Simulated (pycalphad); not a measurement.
Effect of W content in Al-W

Computed with pycalphad from the COST 507 light-alloy database (1999), at 1 atm. These are 1990s assessments: newer ones move some temperatures and phases. Amounts are mole fractions of atoms.

Problem. One of these alloys has its liquidus at 1605 K, its solidus at 969 K, and holds AL5W 0.56, AL12W 0.44 at 725 K. Which?
A. Al-31.71W (wt.%)
B. Al-41.87W (wt.%)
C. Al-49.89W (wt.%)
D. Al-61.71W (wt.%)

Solution. C, Al-49.89W (wt.%). The others: Al-31.71W (wt.%), liquidus 1550, solidus 934; Al-41.87W (wt.%), liquidus 1585, solidus 969; Al-61.71W (wt.%), liquidus 1714, solidus 1150

Database names, with the compositions (at.%) that they take in these runs: AL5W: Al 83 W 17; AL12W: Al 92 W 8.
